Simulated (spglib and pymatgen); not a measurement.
```cif
data_C15Dy12Os5
_chemical_formula_sum 'Dy12 Os5 C15'
_space_group_name_H-M_alt 'P-62m'
_space_group_IT_number 189
_space_group_name_Hall 'P -6 -2'
_cell_length_a 10.67910
_cell_length_b 10.67910
_cell_length_c 5.06318
_cell_angle_alpha 90.000
_cell_angle_beta 90.000
_cell_angle_gamma 120.000
loop_
_atom_site_label
_atom_site_type_symbol
_atom_site_symmetry_multiplicity
_atom_site_Wyckoff_symbol
_atom_site_fract_x
_atom_site_fract_y
_atom_site_fract_z
_atom_site_occupancy
Dy1 Dy 3 g 0.79310 0.79310 0.50000 1
Dy2 Dy 6 j 0.18390 0.45560 0.00000 1
Dy3 Dy 3 g 0.43580 0.43580 0.50000 1
Os1 Os 3 f 0.16030 0.16030 0.00000 1
Os2 Os 2 d 0.33333 0.66667 0.50000 1
C1 C 3 f 0.00000 0.66460 0.00000 1
C2 C 3 f 0.00000 0.20900 0.00000 1
C3 C 3 f 0.00000 0.53980 0.00000 1
C4 C 6 k 0.18460 0.46870 0.50000 1
```

### Question
Do the factor-group analysis of the Γ-point phonons.

### Answer
Point group -6m2, 32 atoms in the primitive cell, 96 modes. Γ = 10A1' + 10A2' + 22E' + 3A1'' + 9A2'' + 10E''. Acoustic: E' + A2''. IR active: 21E' + 8A2''. Raman active: 10A1' + 21E' + 10E''. Silent: 10A2' + 3A1''. (Labels as in phonopy's character tables, standard setting.)

### Question
State what symmetry allows for the dielectric, piezoelectric and elastic tensors.

### Answer
```
Item                                                                                   Result
------------------------  -------------------------------------------------------------------
Point group                                                                              -6m2
Centre of inversion                                                                        no
Chiral (Sohncke) group                                                                     no
Spontaneous polarisation                                                            forbidden
Dielectric tensor                                       2 independent; non-zero ε11, ε22, ε33
Piezoelectric tensor                                    1 independent; non-zero d11, d12, d26
Elastic tensor            5 independent; non-zero C11, C12, C13, C22, C23, C33, C44, C55, C66
```

(Cartesian frame: a along x, b in the xy plane; Voigt indices.)

Structure: Materials Project mp-1213247, relaxed with DFT. (spglib and pymatgen; tolerance 0.01 Å.)
